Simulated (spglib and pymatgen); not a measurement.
## B2OsW2 structure problem

Data:

```yaml
crystal:
  lattice:
    - [7.59872, 0.00000, 0.00000]
    - [0.00000, 9.66563, 0.00000]
    - [0.00000, 0.00000, 3.09333]
  atoms:
    - { symbol: B, position: [0.11661, 0.46139, 0.50000] }
    - { symbol: B, position: [0.88339, 0.53861, 0.50000] }
    - { symbol: B, position: [0.61661, 0.03861, 0.00000] }
    - { symbol: B, position: [0.38339, 0.96139, 0.00000] }
    - { symbol: B, position: [0.12574, 0.26849, 0.50000] }
    - { symbol: B, position: [0.87426, 0.73151, 0.50000] }
    - { symbol: B, position: [0.62574, 0.23151, 0.00000] }
    - { symbol: B, position: [0.37426, 0.76849, 0.00000] }
    - { symbol: Os, position: [0.61913, 0.39235, 0.50000] }
    - { symbol: Os, position: [0.38087, 0.60765, 0.50000] }
    - { symbol: Os, position: [0.11913, 0.10765, 0.00000] }
    - { symbol: Os, position: [0.88087, 0.89235, 0.00000] }
    - { symbol: W, position: [0.80881, 0.13023, 0.50000] }
    - { symbol: W, position: [0.19119, 0.86977, 0.50000] }
    - { symbol: W, position: [0.30881, 0.36977, 0.00000] }
    - { symbol: W, position: [0.69119, 0.63023, 0.00000] }
    - { symbol: W, position: [0.57250, 0.86012, 0.50000] }
    - { symbol: W, position: [0.42750, 0.13988, 0.50000] }
    - { symbol: W, position: [0.07250, 0.63988, 0.00000] }
    - { symbol: W, position: [0.92750, 0.36012, 0.00000] }
```

Q: Determine the space group and list the independent atoms.

A: Orthorhombic, point group mmm, Pearson symbol oP20; the primitive cell holds 20 atoms. Sites, in one of the equivalent choices of origin:

Space group Pnnm (No. 58); a = 7.5987 Å, b = 9.6656 Å, c = 3.0933 Å, α = 90.00°, β = 90.00°, γ = 90.00°

```csv
atom,site,symmetry,x,y,z
B,4g,..m,0.6166,0.0386,0.0000
B,4g,..m,0.6257,0.2315,0.0000
Os,4g,..m,0.1191,0.1077,0.0000
W,4g,..m,0.3088,0.3698,0.0000
W,4g,..m,0.0725,0.6399,0.0000
```

Structure: Materials Project mp-1188234, relaxed with DFT. (spglib and pymatgen; tolerance 0.01 Å.)
